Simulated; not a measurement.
Space group P6₃mc (No. 186); a = 4.2776 Å, b = 4.2776 Å, c = 7.0467 Å, α = 90.00°, β = 90.00°, γ = 120.00°

```
atom  site  symmetry       x       y       z
----  ----  --------  ------  ------  ------
Sn      2b       3m.  0.3333  0.6667  0.4998
Si      2b       3m.  0.3333  0.6667  0.1254
```

Q: Describe the stacking of atomic layers parallel to (110) and the surface mesh of an ideal cut.

A: Surface mesh 7.047 Å × 7.409 Å, angle 90.0°, area 52.21 Å². The stacking repeats (up to a lateral shift) every 2.139 Å. Layers (atoms within 0.1 Å grouped), per mesh:

```tsv
layer	height (Å)	atoms	gap to next (Å)
1	0.00	Si2 Sn2	2.14
```

Relaxed structure: PBE, not spin-polarised, no dispersion term. The cell is a decorated prototype, which may or may not be a known phase. Worked out with spglib and pymatgen to 0.01 Å.
